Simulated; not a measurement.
The structure below was handed to an optimiser as a first guess. [Al(Me)3(OH2)]+ (intended: bonds 3 Al–C, 1 Al–O, 9 C–H, 2 H–O), torsions set: C2-Al1-C6-H7 = 120 deg, C2-Al1-C10-H11 = 90 deg.

```xyz
16

Al     0.1141    -0.1231    -0.1062
C      1.1186     1.3944    -0.9626
H      1.8074     1.0060    -1.7204
H      1.7466     1.9527    -0.2591
H      0.5026     2.1396    -1.4823
C      1.0841    -1.1304     1.3325
H      0.5909    -1.1109     2.3125
H      2.0844    -0.7184     1.5008
H      1.2363    -2.1873     1.0871
C     -1.3310    -1.0559    -1.1464
H     -0.9899    -1.9144    -1.7394
H     -1.8761    -0.4011    -1.8353
H     -2.0887    -1.4576    -0.4657
O     -1.1211     0.9411     1.0313
H     -2.0734     0.9704     0.9128
H     -0.8048     1.6945     1.5403
```
Charge +1, spin multiplicity 2.

Calculation: PBE0/def2-TZVP, unrestricted.

After 23 energy evaluations the energy has fallen by 21.3 kcal/mol and the intended bonds are there. The end point (Cs): minimum. The set torsions now read 168, 57°.

Final geometry:
```xyz
16

Al    -0.1180     0.1345    -0.2665
C      1.2661     1.3392    -0.8839
H      2.0304     0.7990    -1.4484
H      1.7726     1.8810    -0.0812
H      0.8227     2.0778    -1.5617
C      1.0940    -1.2070     1.1872
H      0.2758    -1.7141     1.6889
H      1.6385    -0.4397     1.7286
H      1.6329    -1.7596     0.4228
C     -1.3912    -1.1474    -0.9624
H     -0.8848    -1.9282    -1.5354
H     -2.0780    -0.6356    -1.6464
H     -1.9893    -1.6410    -0.1923
O     -1.1344     1.1812     0.9980
H     -2.0447     0.9911     1.2594
H     -0.8924     2.0685     1.2932
```

At the end point <S²> = 0.75. Bonds are judged by distance (1.2 times the sum of covalent radii, 1.32 for bridging hydrogen, 1.5 where pieces are held stiffly; atoms across a flat four-ring of two O, N, S or halogen bridges, and doubly bridged s-block atoms, are not joined).
